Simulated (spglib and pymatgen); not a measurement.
Space group P2₁/c (No. 14); a = 4.8838 Å, b = 13.5040 Å, c = 7.3927 Å, α = γ = 90.00°, β = 129.29°

```tsv
atom	site	symmetry	x	y	z
Co	4e	1	0.2963	0.7665	0.1164
H	4e	1	0.0590	0.3705	0.2872
H	4e	1	0.2159	0.1109	0.0486
Se	4e	1	0.1233	0.1055	0.3868
O	4e	1	0.7627	0.1796	0.1669
O	4e	1	0.2074	0.3236	0.1182
O	4e	1	0.4499	0.1336	0.3741
O	4e	1	0.0073	0.8862	0.1141
```

**Question.** List the spots of the zero-order Laue zone for the beam along [112].

**Answer.** one of each Friedel pair, out to 0.82 1/Å (kinematic intensities, thin crystal, no double diffraction; above 0.5 % of the strongest):

```
hkl      g (1/Å)  d (Å)  I (%)
-------  -------  -----  -----
1 1 -1     0.218  4.590    2.0
0 2 -1     0.229  4.365     32
1 -1 0     0.275  3.640    7.2
1 3 -2     0.353  2.835    100
2 2 -2     0.436  2.295    0.6
1 -3 1     0.457  2.190    0.8
2 4 -3     0.540  1.853     26
2 -2 0     0.549  1.820     42
1 5 -3     0.553  1.807    9.5
3 1 -2     0.637  1.569    6.6
0 6 -3     0.687  1.455     30
3 -1 -1    0.700  1.428     43
2 6 -4     0.705  1.418    1.6
2 -4 1     0.718  1.393    6.2
1 7 -4     0.770  1.298    1.8
3 -3 0     0.824  1.213    0.5
```

The structure is the DFT-relaxed one (GGA, GGA+U or r2SCAN) of Materials Project entry mp-505469. Analysis: spglib and pymatgen, 0.01 Å.
